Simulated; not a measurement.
Space group P6₃/mmc (No. 194); a = b = 2.913 Å, c = 5.054 Å, α = β = 90.00°, γ = 120.00°

```csv
atom,site,symmetry,x,y,z
Ni,2a,-3m.,0.0000,0.0000,0.0000
O,2c,-6m2,0.3333,0.6667,0.2500
```

Problem. Which lines does a powder of this crystal give with Cu Kα radiation (λ = 1.54184 Å)?

Solution. Simulated powder pattern, Cu Kα, λ = 1.54184 Å (kinematic, ideal powder, no thermal factors, no anomalous dispersion; the 30 strongest lines at most, above 1 %, up to 2θ = 90°):

```json
[
 {"2θ (°)": "35.53", "d (Å)": "2.527", "I/Imax (%)": "22", "hkl": "(0002)"},
 {"2θ (°)": "35.58", "d (Å)": "2.523", "I/Imax (%)": "91", "hkl": "(1 0 -1 0)"},
 {"2θ (°)": "39.94", "d (Å)": "2.257", "I/Imax (%)": "7.8", "hkl": "(1 0 -1 1)"},
 {"2θ (°)": "51.16", "d (Å)": "1.785", "I/Imax (%)": "100", "hkl": "(1 0 -1 2)"},
 {"2θ (°)": "63.91", "d (Å)": "1.457", "I/Imax (%)": "28", "hkl": "(1 1 -2 0)"},
 {"2θ (°)": "66.77", "d (Å)": "1.401", "I/Imax (%)": "1.0", "hkl": "(1 0 -1 3)"},
 {"2θ (°)": "75.20", "d (Å)": "1.263", "I/Imax (%)": "5.5", "hkl": "(0004)"},
 {"2θ (°)": "75.30", "d (Å)": "1.262", "I/Imax (%)": "15", "hkl": "(1 1 -2 2)"},
 {"2θ (°)": "75.34", "d (Å)": "1.262", "I/Imax (%)": "9.4", "hkl": "(2 0 -2 0)"},
 {"2θ (°)": "86.06", "d (Å)": "1.130", "I/Imax (%)": "13", "hkl": "(1 0 -1 4)"},
 {"2θ (°)": "86.16", "d (Å)": "1.129", "I/Imax (%)": "19", "hkl": "(2 0 -2 2)"}
]
```

The structure was relaxed: PBE, magnetic, in a state not proven the lowest, no dispersion term. These elements were put into this structure type; it need not be a real phase. Analysis: spglib and pymatgen, 0.01 Å.
